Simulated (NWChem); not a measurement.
Isomers of C3H5FO, each optimised at PBE0/def2-SVP with NWChem, gas phase unless a solvent is named. Flexible species stand in one conformer each, which need not be the lowest. 

A: CO/C=C/F
B: O[C@H]1C[C@@H]1F
C: COC(=C)F
D: C1C(F)CO1

Q: Rank them by dipole (D), PBE0/def2-SVP, lowest first.

A: D (1.27), C (1.49), A (2.09), B (2.35)
